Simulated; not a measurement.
3-hydroxypropanenitrile (C₃H₅NO), SMILES N#CCCO.

The structure is a stationary point at PBE0-D3(BJ)/def2-SVP. One conformer was computed; it need not be the lowest.

Two levels are set side by side: PBE/def2-SVPD and CAM-B3LYP/def2-SVPD. Energy differences of separate SCF runs at the same geometry; the states with an electron removed or added have multiplicity 2 and 2. Differences are taken from unrounded values.

| quantity | CAM-B3LYP |
|---|---|
| vertical ionisation energy (eV) | 11.31 |
| vertical singlet–triplet gap (eV) | 6.56 |

### Question
What does PBE give, and how far is it from CAM-B3LYP? (An estimate is asked for; the answer gives what the named calculation found.)

### Answer

| quantity | PBE | PBE minus CAM-B3LYP |
|---|---|---|
| vertical ionisation energy (eV) | 10.54 | -0.76 |
| vertical singlet–triplet gap (eV) | 6.43 | -0.13 |
